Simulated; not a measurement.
Spin states of [Hf(Cp)2Cl]+, started from a rough xTB geometry. Each multiplicity (1, 3) was relaxed separately from this start (or a copy with other small noise):

```xyz
22

Hf     0.2986     0.5955     0.0317
C      1.5632    -1.2326     1.0271
C      0.1741    -1.5671     1.1648
C     -0.4582    -0.5804     1.9911
C      0.5412     0.3298     2.4175
C      1.8033    -0.0869     1.8585
H      2.3041    -1.8831     0.6645
H     -0.2577    -2.4829     0.9042
H     -1.4049    -0.6748     2.4113
H      0.4517     1.1168     3.1468
H      2.7492     0.3079     2.0631
C     -1.4923    -0.5232    -1.1880
C     -0.3037    -0.6774    -1.9370
C      0.0766     0.6098    -2.3600
C     -0.8412     1.5731    -1.8567
C     -1.7736     0.8214    -1.1132
H     -2.1497    -1.3519    -0.9072
H      0.0821    -1.5864    -2.4167
H      0.8687     0.8880    -3.1031
H     -0.8696     2.6592    -2.1116
H     -2.7547     1.1774    -0.7539
Cl     1.3928     2.5677     0.0669
```

Charge 1. Energies are electronic, without zero-point terms. Only these multiplicities were tried. The multiplicity alone is fixed; the spatial state is the one that the search reached.

**Question.** What spin state does PBE0/def2-SVP with def2 ECPs (unrestricted) prefer here?

**Answer.** Singlet < triplet. The singlet lies lowest; the triplet follows 49.9 kcal/mol above it.

```json
[
 {"state": "singlet", "ΔE (kcal/mol)": "0.0", "<S²>": "0.00", "point group": "C2", "bonding": "same bonds", "Hessian": "very flat minimum (lowest mode 14 cm⁻¹; its symmetry is not resolved)"},
 {"state": "triplet", "ΔE (kcal/mol)": "49.9", "<S²>": "2.01", "point group": "C2v", "bonding": "same bonds", "Hessian": "very flat minimum (lowest mode 15 cm⁻¹; its symmetry is not resolved)"}
]
```

- singlet: Bonds (Å): Hf1–C2 2.475, Hf1–C3 2.488, Hf1–C4 2.460, Hf1–C5 2.474, Hf1–C6 2.486, Hf1–C12 2.488, Hf1–C13 2.460, Hf1–C14 2.474 (the first ones only); angles (°): C2–Hf1–C3 33.2, C2–Hf1–C4 55.4, C2–Hf1–C5 55.2, C2–Hf1–C6 33.4, C2–Hf1–C12 105.3, C2–Hf1–C13 98.1, C2–Hf1–C14 122.5, C2–Hf1–C15 153.4 (the first ones only).
- triplet: Distances (Å): Hf1–C2 2.476, Hf1–C3 2.587, Hf1–C4 2.587, Hf1–C5 2.475, Hf1–C6 2.449, Hf1–C12 2.587, Hf1–C13 2.587, Hf1–C14 2.476 (the first ones only); angles (°): C2–Hf1–C3 32.1, C2–Hf1–C4 54.2, C2–Hf1–C5 56.2, C2–Hf1–C6 33.9, C2–Hf1–C12 113.4, C2–Hf1–C13 97.7, C2–Hf1–C14 112.3, C2–Hf1–C15 146.2 (the first ones only).

Spin–orbit coupling is left out, which matters for heavy atoms.
